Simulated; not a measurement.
# Vibrations of species on Al(111), part 2 of 2

Aim: bond lengths and vibrational modes of species bound on Al(111).

DFT PBE, scalar-relativistic, plane waves, PAW; PAW set soft_1.

So far. Step 5 (Letting the atoms settle: O at the fcc hollow site, 0.5 …): The largest force component left on a free atom is 0.82 meV/Å. Step 6 (Force constants among chosen sites: O at the fcc hollow …): The highest mode of the block lies at 566.2 cm⁻¹; the acoustic sum rule moved it by 0.0 cm⁻¹.

**7. Relaxation in the fixed cell: O at the fcc hollow site, 0.25 monolayer (continued)**

Step by step:

```
step  energy less that of the first step (eV)  largest force component (eV/Å)
   1                                   0.0000                          3.1565
   2                                  -0.4863                          2.0473
   3                                  -0.7338                          0.4993
   4                                  -0.7574                          0.3594
   5                                  -0.7664                          0.0233
   6                                  -0.7664                          0.0017
   7                                  -0.7664                          0.0017
```

The run keeps the 6 symmetry operations that it works with, so distortions that break them were not tested.

The atoms that moved most (Å):

```
atom      dx      dy      dz  length
 O17   0.000   0.000  -0.460   0.460
Al16   0.000   0.000  -0.199   0.199
Al13  -0.044  -0.026   0.025   0.057
Al15   0.000   0.051   0.025   0.057
Al14   0.044  -0.026   0.025   0.057
Al12   0.000   0.025  -0.044   0.050
 Al9   0.022  -0.013  -0.044   0.050
Al10  -0.022  -0.013  -0.044   0.050
```

The largest force component left on a free atom is 1.7 meV/Å.

**8. Modes of the chosen sites: O at the fcc hollow site, 0.25 monolayer**

Only 4 sites are displaced (3 Al and 1 O), with their periodic images, and all others stay at rest. This gives the modes that are localised on these sites for less work than the whole matrix.

The input, input.yaml:

```yaml
crystal:
  lattice:
    - [5.7146297219, 0.0, 0.0]
    - [2.857314861, 4.9490145124, 0.0]
    - [0.0, 0.0, 40.2940457413]
  atoms:
    - { symbol: Al, position: [0.0, 0.0, 0.186170826] }
    - { symbol: Al, position: [0.5, 0.0, 0.186170826] }
    - { symbol: Al, position: [0.0, 0.5, 0.186170826] }
    - { symbol: Al, position: [0.5, 0.5, 0.186170826] }
    - { symbol: Al, position: [0.1666666667, 0.1666666667, 0.2440700071] }
    - { symbol: Al, position: [0.6666666667, 0.1666666667, 0.2440700071] }
    - { symbol: Al, position: [0.1666666667, 0.6666666667, 0.2440700071] }
    - { symbol: Al, position: [0.6666666667, 0.6666666667, 0.2440700071] }
    - { symbol: Al, position: [0.8383940454, 0.3308029773, 0.3008874837] }
    - { symbol: Al, position: [0.3308029773, 0.3308029773, 0.3008874837] }
    - { symbol: Al, position: [0.8333333333, 0.8333333333, 0.3007683582] }
    - { symbol: Al, position: [0.3308029773, 0.8383940454, 0.3008874837] }
    - { symbol: Al, position: [-0.0051596259, -0.0051596259, 0.3604936571] }
    - { symbol: Al, position: [0.5103192517, -0.0051596259, 0.3604936571] }
    - { symbol: Al, position: [-0.0051596259, 0.5103192517, 0.3604936571] }
    - { symbol: Al, position: [0.5, 0.5, 0.3549410273] }
    - { symbol: O, position: [0.1666666667, 0.1666666667, 0.3794183355] }
  periodic: [true, true, false]
kpoints:
  mp_grid: { grid: [6, 6, 1] }
hamiltonian:
  xc: pbe
  pseudopotentials: { kind: paw, paw: { folder: soft_1 } }
scf:
  occupations: { method: methfessel_paxton, width: 0.15 }
output:
  eigenvalues: true
phonons:
  method: fd
  supercell: [1, 1, 1]
  displaced_sites: [12, 13, 14, 16]
  rigid_motions: translations
```

On the command line:

```sh
dft run input.yaml --threads 8 --pin off --max-ram 20480MiB --backend cpu --events-out ev --progress --plain --runs-dir out
```

Wall time 88 s (8 threads of Intel Xeon at 2.70GHz, shared host); peak memory 2.6 GiB; 10 min of CPU time.

The other atoms of the cell are at rest; shares are of the kinetic energy, a minus sign marks an imaginary mode, and where like sites share a mode the one named is one choice of several. Modes of the displaced sites:

```
mode  frequency (cm⁻¹)  share of Al (%)  share of O (%)  site with the largest share  its share (%)
   1             118.5               84              16                         Al15             39
   2             118.5               84              16                         Al14             33
   3             129.5              100               0                         Al14             33
   4             145.8               85              15                         Al15             28
   5             163.2               95               5                         Al13             47
   6             163.2               95               5                         Al15             62
   7             241.0               52              48                          O17             48
   8             243.8               90              10                         Al15             47
   9             243.8               90              10                         Al14             39
  10             499.9               31              69                          O17             69
  11             499.9               31              69                          O17             69
  12             528.1               62              38                          O17             38
```

The same force constants with another mass on the added atoms, against the natural mean mass; listed are the real modes with at least half of their motion on these atoms, followed through small steps of mass, less those that pass through avoided crossings, where the squared overlap of new and old mass-weighted patterns is under 0.8. Modes after a change of mass:

```
substitution  mode  frequency (cm⁻¹)  after (cm⁻¹)  ratio
         18O    10             499.9         480.3  1.041
         18O    11             499.9         480.3  1.041
```

The highest mode of the block lies at 528.1 cm⁻¹; the acoustic sum rule moved it by 0.0 cm⁻¹.

**9. The series together**

The members are set side by side.

The anchoring bond is the shortest distance from the first added atom to the slab, and like atoms elsewhere in the cell can differ; degenerate modes stand as often as they occur. The species side by side:

```
                 species  coverage (monolayer)  anchoring bond  its length (Å)  highest level (cm⁻¹)  second (cm⁻¹)  third (cm⁻¹)
O at the fcc hollow site                     1            O-Al           1.802                 653.8          640.9         640.9
O at the fcc hollow site                   0.5            O-Al           1.843                 566.2          548.5         530.9
O at the fcc hollow site                  0.25            O-Al           1.864                 528.1          499.9         499.9
```

**10. Results**

```json
{
 "highest mode of the block of 2 sites, O at the fcc hollow site, 1 monolayer": "653.8 cm⁻¹",
 "highest mode of the block of 3 sites, O at the fcc hollow site, 0.5 monolayer": "566.2 cm⁻¹",
 "highest mode of the block of 4 sites, O at the fcc hollow site, 0.25 monolayer": "528.1 cm⁻¹"
}
```

In words: With O at the fcc hollow site, 1 monolayer the highest mode of the block lies at 654 cm⁻¹, 61 % on O and 39 % on Al. With O at the fcc hollow site, 0.5 monolayer the highest mode of the block lies at 566 cm⁻¹, 57 % on Al and 43 % on O. With O at the fcc hollow site, 0.25 monolayer the highest mode of the block lies at 528 cm⁻¹, 62 % on Al and 38 % on O. With all atoms beyond the displaced ones at rest, modes that spread into the slab are only rough; stretches of light atoms, well above the modes of the substrate atoms, are the least affected. Periodic images of the cell move in phase at the zone centre, so coupling to the images is part of these frequencies. These are harmonic frequencies at zero temperature: anharmonic shifts, linewidths and thermal expansion are left out.

[Logs are printed without paths, hosts, clocks, repeated set-up lines and the standing remarks that a program may print on its own settings, such as how far it seeks lower states.]

[Hosts, paths, dates, database ids (printed as entryN), source tags and the programs' standing remarks are cut or masked in the printed files.]
